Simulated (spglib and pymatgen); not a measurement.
Simulated powder pattern, Cu Kα, λ = 1.54184 Å (kinematic, ideal powder, no thermal factors, no anomalous dispersion; the 14 strongest lines at most, above 1 %, up to 2θ = 90°):

```csv
2θ (°),I/Imax (%)
9.23,60
14.06,35
17.46,47
21.16,38
21.99,36
23.27,54
25.75,51
27.10,37
27.90,100
27.98,98
28.34,71
28.83,39
28.87,47
28.89,36
```

Problem. Pick the candidate that matches the pattern.
A. K4Mg(MoO4)3, P-1 (No. 2), a = 7.9977 Å, b = 10.0772 Å, c = 10.1566 Å, α = 92.97°, β = 106.52°, γ = 106.77°
B. K4Co(MoO4)3, P-1 (No. 2), a = 7.9658 Å, b = 10.0985 Å, c = 10.1689 Å, α = 93.99°, β = 106.68°, γ = 105.96°
C. KSbMoO5, P2₁/c (No. 14), a = 9.3058 Å, b = 11.7217 Å, c = 5.8292 Å, α = γ = 90.00°, β = 107.91°
D. Sr2CoMoO6, I4/mmm (No. 139), a = b = 5.4803 Å, c = 8.3303 Å, α = β = γ = 90.00°

Solution. B, K4Co(MoO4)3, P-1 (No. 2), a = 7.9658 Å, b = 10.0985 Å, c = 10.1689 Å, α = 93.99°, β = 106.68°, γ = 105.96°

Other candidates: Sr2CoMoO6, DFT-relaxed, Materials Project mp-560723; KSbMoO5, DFT-relaxed, Materials Project mp-561478; K4Mg(MoO4)3, DFT-relaxed, Materials Project mp-1211857.

Structure: Materials Project mp-1211822, relaxed with DFT. Worked out with spglib and pymatgen to 0.01 Å.
